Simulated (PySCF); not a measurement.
C2H6O2Si2, SMILES C1=CO[SiH2][SiH2]O1.

Geometry optimised at B3LYP-D3(BJ)/def2-SVP. This is a generated structure with no PubChem entry under its InChIKey; it may be hypothetical.

These are B3LYP-D3(BJ)/def2-SVP run with PySCF values and carry that method's errors.

Frequencies are harmonic and unscaled.

**Question.** Give all harmonic wavenumbers and intensities. (Estimate from the structure and the level; the computed values follow.)

**Answer.** 
```csv
mode,ν (cm⁻¹),IR (km/mol),moving atoms (share of kinetic energy)
1,93,0.0,"O 38 %, Si 27 %, H 27 %"
2,94,10.8,"O 54 %, H 21 %, C 20 %"
3,252,12.5,"Si 41 %, H 27 %, O 24 %"
4,311,1.2,"O 66 %, C 20 %, Si 10 %"
5,418,28.5,"H 74 %, Si 17 %"
6,445,1.1,"Si 82 %, H 17 %"
7,528,0.0,"C 66 %, H 19 %, O 14 %"
8,581,6.6,"H 72 %, Si 25 %"
9,691,10.7,"H 40 %, O 29 %, Si 22 %, C 9 %"
10,712,23.4,"H 47 %, Si 20 %, C 18 %, O 14 %"
11,718,68.1,"H 62 %, O 19 %, Si 15 %"
12,723,4.4,"H 58 %, O 25 %, Si 12 %"
13,764,83.0,"H 75 %, Si 12 %"
14,776,12.9,"H 73 %, C 18 %"
15,862,82.0,"C 59 %, O 23 %, H 15 %"
16,885,165.8,"H 77 %, Si 16 %"
17,893,16.1,"H 79 %, C 19 %"
18,948,159.3,H 94 %
19,963,82.6,H 94 %
20,1074,173.3,"O 41 %, H 29 %, C 27 %"
21,1196,190.5,"O 44 %, C 35 %, H 21 %"
22,1341,112.1,"H 70 %, O 21 %"
23,1393,21.8,"H 72 %, C 26 %"
24,1732,140.8,C 91 %
25,2203,9.9,H 97 %
26,2205,220.7,H 97 %
27,2246,161.0,H 96 %
28,2247,81.5,H 97 %
29,3190,0.3,H 92 %
30,3210,28.8,"H 91 %, C 9 %"
```
